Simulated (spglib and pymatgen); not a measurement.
```
LaCrTeO6
1.0
    5.24967     0.00000     0.00000
   -2.62484     4.54635     0.00000
    0.00000     0.00000    10.43673
La Cr Te O
2 2 2 12
Cartesian
  0.00000   0.00000   5.21837
  0.00000   0.00000   0.00000
  0.00000   3.03090   2.60918
  2.62484   1.51545   7.82755
  0.00000   3.03090   7.82755
  2.62484   1.51545   2.60918
  1.69315   2.84242   3.70692
  0.93169   1.70393   6.72981
  1.94149   0.04510   3.70692
  0.68335   4.50125   6.72981
  4.23987   1.65883   3.70692
 -1.61503   2.88752   6.72981
  1.00980   1.65883   1.51145
  1.61503   2.88752   8.92528
  3.55652   2.84242   1.51145
 -0.93169   1.70393   8.92528
  3.30818   0.04510   1.51145
 -0.68335   4.50125   8.92528
```

**Question.** Compute the reciprocal basis b1, b2, b3 (a_i·b_j = 2π δ_ij).

**Answer.** rows in 1/Å:
```
1.1969  0.6910  0.0000
0.0000  1.3820  0.0000
0.0000  0.0000  0.6020
```

Zone volume 0.9958 Å⁻³.

**Question.** Reduce the Γ-centred 5×5×3 Monkhorst–Pack mesh by symmetry and time reversal: how many points are left?

**Answer.** 12 of 75.

**Question.** Give a standard band path and its points in this reciprocal basis.

**Answer.** Several could match; the one computed here: the path of Hinuma et al. (seekpath, lattice type hP1): Γ–M, M–K, K–Γ, Γ–A, A–L, L–H, H–A, L–M, H–K, K–H_2.

```json
[
 {"point": "Γ", "k1": "0.0000", "k2": "0.0000", "k3": "0.0000"},
 {"point": "M", "k1": "0.5000", "k2": "0.0000", "k3": "0.0000"},
 {"point": "K", "k1": "0.3333", "k2": "0.3333", "k3": "0.0000"},
 {"point": "A", "k1": "0.0000", "k2": "0.0000", "k3": "0.5000"},
 {"point": "L", "k1": "0.5000", "k2": "0.0000", "k3": "0.5000"},
 {"point": "H", "k1": "0.3333", "k2": "0.3333", "k3": "0.5000"},
 {"point": "H_2", "k1": "0.3333", "k2": "0.3333", "k3": "-0.5000"}
]
```

The structure is the DFT-relaxed one (GGA, GGA+U or r2SCAN) of Materials Project entry mp-1105175. Analysis: spglib and pymatgen, 0.01 Å.
